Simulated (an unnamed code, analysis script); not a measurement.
**NaFeAs: energy against the total moment**

Aim: the energy of NaFeAs as its total moment is fixed at a series of values, and its answer to a field.

Main program and level: unnamed code; PBEsol, PAW set soft_1 (files made for PBE).

Report form: the programs' logs are mostly left out.

### 1. The starting structure

The structure is tetragonal, space group P4/nmm (No. 129). The conventional cell has a = 3.877 Å, b = 3.877 Å, c = 7.322 Å, α = 90.00°, β = 90.00°, γ = 90.00°. Nearest to Na lie 5 As at 2.94 to 3.14 Å and 4 Fe at 3.26 Å. Nearest to Fe lie 4 As at 2.49 Å and 4 Fe at 2.74 Å and 4 Na at 3.26 Å. Nearest to As lie 4 Fe at 2.49 Å and 5 Na at 2.94 to 3.14 Å. Farther neighbours are not listed.

The cell comes from the Materials Project, a database of computed structures, and the real compound, where it exists, may take another one.

The cell of this run holds 6 atoms, 2 of them with a starting moment; values «a cell» refer to the cell of the run in question.

### 2. Two spin channels first

A collinear run comes first: it shows whether moments survive, and how large they are.

Contents of input.yaml:

```yaml
crystal:
  lattice:
    - [3.87676772, 0.0, 0.0]
    - [0.0, 3.87676772, 0.0]
    - [0.0, 0.0, 7.32216623]
  atoms:
    - { symbol: Na, position: [0.0, 0.5, 0.3571843] }
    - { symbol: Na, position: [0.5, 0.0, 0.6428157] }
    - { symbol: Fe, position: [0.0, 0.0, 0.0], spin: 2.8 }
    - { symbol: Fe, position: [0.5, 0.5, 0.0], spin: 2.8 }
    - { symbol: As, position: [0.5, 0.0, 0.21371917] }
    - { symbol: As, position: [0.0, 0.5, 0.78628083] }
magnetization:
  spin_polarized: true
kpoints:
  mp_grid: { grid: [10, 10, 6] }
hamiltonian:
  xc: pbesol
  pseudopotentials: { kind: paw, paw: { folder: soft_1 }, xc_functional: pbe }
scf:
  occupations: { method: fermi_dirac, width: 0.05 }
  max_iter: 120
  convergence: { dr2_threshold: 1.0e-08 }
  lower_state_search: "off"
output:
  write_density: true
  write_potential: true
  elf: true
  volumetric_format: npy
```

Command:

```
dft run input.yaml --threads 1 --pin off --max-ram 2560MiB --backend cpu --events-out ev --progress --plain --runs-dir out
```

Wall time 81 s (1 thread of Arm Neoverse V2, shared host); peak memory 0.79 GiB.

Spin moment in the atom's sphere by atom:

```
atom  spin moment in the atom's sphere (μB)
 Na1                                   0.01
 Na2                                   0.01
 Fe3                                   2.31
 Fe4                                   2.31
 As5                                  -0.05
 As6                                  -0.05
```

Tables count atoms from 1; parts of the log count from 0.

The run ends ferromagnetic, with a net moment of 4.65 μB a cell. Only this order was typed.

Spin density in the ac plane at fractional y = 0.000, with atoms of Na and Fe and As within 0.2 Å of it.

Ten even steps from '_' (0.0 e/Å³) to '@' (4.4 e/Å³), each cell a mean:
```
**==..__________________::++
::..______________________..
____________________________
____________________________
____________________________
____________________________
____________________________
____________________________
____________________________
____________________________
____________________________
____________________________
____________________________
____________________________
____________________________
____________________________
____________________________
____________________________
____________________________
____________________________
____________________________
____________________________
++--..__________________..==
@@**::__________________--##
```
Columns run along a (3.9 Å), rows up along c (7.3 Å). Atoms in or near the plane, at fractional coordinates: Na at (0.50, 0.64), Fe at (0.00, 0.00), As at (0.50, 0.21).

Valence density in the ac plane at fractional y = 0.000, with atoms of Na and Fe and As within 0.2 Å of it. It is the smooth field of the valence electrons, not physical close to the nuclei.

Values in e/Å³, 24 rows by 14 columns, each cell a mean:
```
20 13  3  1  0  0  0  0  0  0  0  1  5 15
 7  4  1  0  0  0  0  0  0  0  0  0  2  5
 1  1  0  0  0  0  0  0  0  0  0  0  0  1
 0  0  0  0  0  0  0  0  0  0  0  0  0  0
 0  0  0  0  0  0  0  0  0  0  0  0  0  0
 0  0  0  0  0  0  0  0  0  0  0  0  0  0
 0  0  0  0  0  1  3  4  2  0  0  0  0  0
 0  0  0  0  0  3 12 16  9  2  0  0  0  0
 0  0  0  0  0  5 15 21 12  2  0  0  0  0
 0  0  0  0  0  2  6  9  5  1  0  0  0  0
 0  0  0  0  0  0  1  1  1  0  0  0  0  0
 0  0  0  0  0  0  0  0  0  0  0  0  0  0
 0  0  0  0  0  0  0  0  0  0  0  0  0  0
 0  0  0  0  0  0  0  0  0  0  0  0  0  0
 0  0  0  0  0  0  0  0  0  0  0  0  0  0
 0  0  0  0  0  0  1  1  1  0  0  0  0  0
 0  0  0  0  0  1  2  3  2  1  0  0  0  0
 0  0  0  0  1  3 12 19  9  2  1  0  0  0
 0  0  0  0  1  6 24 38 19  3  1  0  0  0
 0  0  0  0  1  4 14 21 11  2  1  0  0  0
 1  0  0  0  1  1  2  3  2  1  1  0  0  0
 3  2  1  0  0  0  1  1  1  0  0  0  1  2
16 10  2  1  0  0  0  0  0  0  0  1  4 12
28 18  5  1  0  0  0  0  0  0  0  1  8 21
```
Columns run along a (3.9 Å), rows up along c (7.3 Å). Atoms in or near the plane, at fractional coordinates: Na at (0.50, 0.64), Fe at (0.00, 0.00), As at (0.50, 0.21).

ELF in the ac plane at fractional y = 0.000, with atoms of Na and Fe and As within 0.2 Å of it. It is the smooth field of the valence electrons, not physical close to the nuclei.

Ten even steps from '_' (0.02) to '@' (0.89), each cell a mean:
```
%%**--....::::::::::..::==##
++==::....::::::::::....::==
::........::......::......::
............____............
::::::..____________....::::
::::..______..::..______..::
....______==++**++--____....
..______::**++==++++..______
________--**==::++**::______
________::++**++**==..______
__________::==++==..________
____________________________
____....::........::::....__
__..::==**##########**==::..
__..--**%%%%@@@@@@%%##++::..
..::==##%%%%%%%%%%%%%%**--..
..::++######******######==::
::--++####++::..--**####++::
::--++##**--____..==****++--
::::++****==..__::++##**==::
::::--++****====++****==::::
----::::++****++****==::::--
##++--..::==++++++==::..--**
@@%%==....--------::..::++%%
```
Columns run along a (3.9 Å), rows up along c (7.3 Å). Atoms in or near the plane, at fractional coordinates: Na at (0.50, 0.64), Fe at (0.00, 0.00), As at (0.50, 0.21).

### 3. The non-magnetic reference

The state without spin is the zero of E(M).

input.yaml, the sections that differ from step 2:

```yaml
crystal:
  lattice:
    - [3.87676772, 0.0, 0.0]
    - [0.0, 3.87676772, 0.0]
    - [0.0, 0.0, 7.32216623]
  atoms:
    - { symbol: Na, position: [0.0, 0.5, 0.3571843] }
    - { symbol: Na, position: [0.5, 0.0, 0.6428157] }
    - { symbol: Fe, position: [0.0, 0.0, 0.0] }
    - { symbol: Fe, position: [0.5, 0.5, 0.0] }
    - { symbol: As, position: [0.5, 0.0, 0.21371917] }
    - { symbol: As, position: [0.0, 0.5, 0.78628083] }
scf:
  occupations: { method: fermi_dirac, width: 0.05 }
  max_iter: 120
  convergence: { dr2_threshold: 1.0e-08 }
basis:
  ecutwfc: 420.0
# kpoints, hamiltonian: as in step 2
# magnetization: removed
# output: removed
```

Wall time 23 s (1 thread); peak memory 0.54 GiB.

The free collinear run lies 404 meV below it.

### 4. Without spin, levels printed

input.yaml, as its differences from that of step 3:

```diff
@@ -23 +23,3 @@
   ecutwfc: 420.0
+output:
+  eigenvalues: true
```

It took 24 s on 1 thread; peak memory 0.54 GiB.

### 5. Total moment fixed at 0.672 μB

Two Fermi levels, one a spin, hold the total moment exactly, which reaches states that a free run would leave.

input.yaml, as its differences from that of step 4:

```diff
@@ -8,6 +8,10 @@
     - { symbol: Na, position: [0.5, 0.0, 0.6428157] }
-    - { symbol: Fe, position: [0.0, 0.0, 0.0] }
-    - { symbol: Fe, position: [0.5, 0.5, 0.0] }
+    - { symbol: Fe, position: [0.0, 0.0, 0.0], spin: 0.336 }
+    - { symbol: Fe, position: [0.5, 0.5, 0.0], spin: 0.336 }
     - { symbol: As, position: [0.5, 0.0, 0.21371917] }
     - { symbol: As, position: [0.0, 0.5, 0.78628083] }
+magnetization:
+  spin_polarized: true
+  initial_magnetization: 0.672
+  spin_locking: { lock_magnetization: hard }
 kpoints:
@@ -21,5 +25,4 @@
   convergence: { dr2_threshold: 1.0e-08 }
+  lower_state_search: "off"
 basis:
   ecutwfc: 420.0
-output:
-  eigenvalues: true
```

It took 76 s on 1 thread; peak memory 0.76 GiB.

The energy is -30.4 meV from the state without spin, and the largest site carries 0.390 μB.

### 6. Total moment fixed at 1.343 μB

input.yaml, the sections that differ from step 5:

```yaml
crystal:
  lattice:
    - [3.87676772, 0.0, 0.0]
    - [0.0, 3.87676772, 0.0]
    - [0.0, 0.0, 7.32216623]
  atoms:
    - { symbol: Na, position: [0.0, 0.5, 0.3571843] }
    - { symbol: Na, position: [0.5, 0.0, 0.6428157] }
    - { symbol: Fe, position: [0.0, 0.0, 0.0], spin: 0.6715 }
    - { symbol: Fe, position: [0.5, 0.5, 0.0], spin: 0.6715 }
    - { symbol: As, position: [0.5, 0.0, 0.21371917] }
    - { symbol: As, position: [0.0, 0.5, 0.78628083] }
magnetization:
  spin_polarized: true
  initial_magnetization: 1.343
  spin_locking: { lock_magnetization: hard }
# kpoints, hamiltonian, scf, basis: as in step 5
```

The job ended after 55 s (1 thread; peak memory 0.76 GiB).

The energy is -106 meV from the state without spin, and the largest site carries 0.763 μB.

### 7. Total moment fixed at 3.358 μB

input.yaml, the sections that differ from step 6:

```yaml
crystal:
  lattice:
    - [3.87676772, 0.0, 0.0]
    - [0.0, 3.87676772, 0.0]
    - [0.0, 0.0, 7.32216623]
  atoms:
    - { symbol: Na, position: [0.0, 0.5, 0.3571843] }
    - { symbol: Na, position: [0.5, 0.0, 0.6428157] }
    - { symbol: Fe, position: [0.0, 0.0, 0.0], spin: 1.679 }
    - { symbol: Fe, position: [0.5, 0.5, 0.0], spin: 1.679 }
    - { symbol: As, position: [0.5, 0.0, 0.21371917] }
    - { symbol: As, position: [0.0, 0.5, 0.78628083] }
magnetization:
  spin_polarized: true
  initial_magnetization: 3.358
  spin_locking: { lock_magnetization: hard }
# kpoints, hamiltonian, scf, basis: as in step 6
```

Wall time 54 s (1 thread); peak memory 0.77 GiB.

The energy is -362 meV from the state without spin, and the largest site carries 1.71 μB.

### 8. Total moment fixed at 6.044 μB

input.yaml, the sections that differ from step 7:

```yaml
crystal:
  lattice:
    - [3.87676772, 0.0, 0.0]
    - [0.0, 3.87676772, 0.0]
    - [0.0, 0.0, 7.32216623]
  atoms:
    - { symbol: Na, position: [0.0, 0.5, 0.3571843] }
    - { symbol: Na, position: [0.5, 0.0, 0.6428157] }
    - { symbol: Fe, position: [0.0, 0.0, 0.0], spin: 3.022 }
    - { symbol: Fe, position: [0.5, 0.5, 0.0], spin: 3.022 }
    - { symbol: As, position: [0.5, 0.0, 0.21371917] }
    - { symbol: As, position: [0.0, 0.5, 0.78628083] }
magnetization:
  spin_polarized: true
  initial_magnetization: 6.044
  spin_locking: { lock_magnetization: hard }
# kpoints, hamiltonian, scf, basis: as in step 7
```

The job ended after 52 s (1 thread; peak memory 0.79 GiB).

The energy is -262 meV from the state without spin, and the largest site carries 2.77 μB.

5 more runs differ from these in the same keys alone and are tabled below.

### 9. No field, tight threshold

A field gives a second route to the same curve. A thousand tesla shift each spin by 58 meV, and the threshold is tightened so that small induced moments are resolved.

input.yaml, the sections that differ from step 8:

```yaml
crystal:
  lattice:
    - [3.87676772, 0.0, 0.0]
    - [0.0, 3.87676772, 0.0]
    - [0.0, 0.0, 7.32216623]
  atoms:
    - { symbol: Na, position: [0.0, 0.5, 0.3571843] }
    - { symbol: Na, position: [0.5, 0.0, 0.6428157] }
    - { symbol: Fe, position: [0.0, 0.0, 0.0], spin: 2.31 }
    - { symbol: Fe, position: [0.5, 0.5, 0.0], spin: 2.31 }
    - { symbol: As, position: [0.5, 0.0, 0.21371917] }
    - { symbol: As, position: [0.0, 0.5, 0.78628083] }
magnetization:
  spin_polarized: true
scf:
  occupations: { method: fermi_dirac, width: 0.05 }
  max_iter: 120
  convergence: { dr2_threshold: 1.0e-10 }
  lower_state_search: "off"
# kpoints, hamiltonian, basis: as in step 8
```

Elapsed: 85 s, on 1 thread; peak memory 0.77 GiB.

The net moment is 4.65 μB a cell.

### 10. Field of 1500 T

input.yaml, as its differences from that of step 9:

```diff
@@ -14,2 +14,3 @@
   spin_polarized: true
+  magnetic_field: 1500.0
 kpoints:
```

Wall time 83 s (1 thread); peak memory 0.77 GiB.

The net moment is 5.27 μB a cell.

The other 2 runs of this kind were made alike; their results stand in the table below.

### 11. The curves

Energy less the state without spin against total moment:

```
total moment (μB/cell)  energy less the state without spin (meV/cell)
                  0.00                                              0
                  0.67                                          -30.4
                  1.34                                           -106
                  2.02                                           -210
                  2.69                                           -307
                  3.36                                           -362
                  4.03                                           -392
                  4.70                                           -403
                  5.37                                           -369
                  6.04                                           -262
```

The field that holds a moment is half the difference of the two Fermi levels over μB.

The field that holds the moment by total moment:

```
total moment (μB/cell)  field that holds the moment (T)
                  0.67                            -1364
                  1.34                            -2430
                  2.02                            -2746
                  2.69                            -2036
                  3.36                            -1052
                  4.03                             -527
                  4.70                             92.8
                  5.37                             1768
                  6.04                             3904
```

Site moments:

```
total (μB)  Na no. 1 (μB)  Na no. 2 (μB)  Fe no. 3 (μB)  Fe no. 4 (μB)  As no. 5 (μB)  As no. 6 (μB)
     0.672        -0.0032        -0.0032         0.3904         0.3904        -0.0296        -0.0296
     1.343        -0.0037        -0.0037         0.7633         0.7633        -0.0554        -0.0554
     2.015       -1.00e-4       -1.00e-4          1.097          1.097        -0.0693        -0.0693
     2.686         0.0049         0.0049          1.398          1.398        -0.0703        -0.0703
     3.358         0.0069         0.0069          1.713          1.713        -0.0684        -0.0684
     4.029         0.0074         0.0074          2.038          2.038        -0.0671        -0.0671
     4.701         0.0097         0.0097          2.325          2.325        -0.0532        -0.0532
     5.373         0.0146         0.0146          2.566          2.566        -0.0223        -0.0223
     6.044         0.0217         0.0217          2.775          2.775          0.021          0.021
```

The total moment by field:

```
field (T)  total moment (μB/cell)
        0                    4.65
      300                    4.80
      600                    4.93
     1500                    5.27
```

Three Landau terms miss the curve as a whole or at its small-moment end, and no Stoner analysis is made here.

### 12. Results

```json
{"state of the free run": "ferromagnetic", "net moment of the free run": "4.65 μB", "energy of the free run from the state without spin": "-404 meV a cell", "lowest of the fixed moments tried": "M = 4.701 μB, -403 meV", "dM/dB between 0 and 300 T": "0.511 μB a cell per 1000 T"}
```

At this level the system is magnetic: the free run keeps 2.31 μB on the largest site. No other order was typed. Among the fixed moments, E(M) falls 403 meV below the state without spin and is lowest near 4.701 μB on this grid. The field acts on spins alone. The 13 fixed-moment and field runs took 14 min of wall time, added up. Energies are free energies at a smearing of 0.05 eV, and with partly filled levels differences shift, at times strongly, as the smearing goes to zero. In doubt: the program's search for lower states was switched off, so a lower magnetic state than those reached may exist.

[Logs and program files are shortened in this print: banners, set-up blocks, solver, clock and traceback lines can be left out without a mark of their own.]

[Logs are printed without paths, hosts, clocks, repeated set-up lines and the standing remarks that a program may print on its own settings, such as how far it seeks lower states.]

[Hosts, paths, dates, database ids (printed as entryN), source tags and the programs' standing remarks are cut or masked in the printed files.]
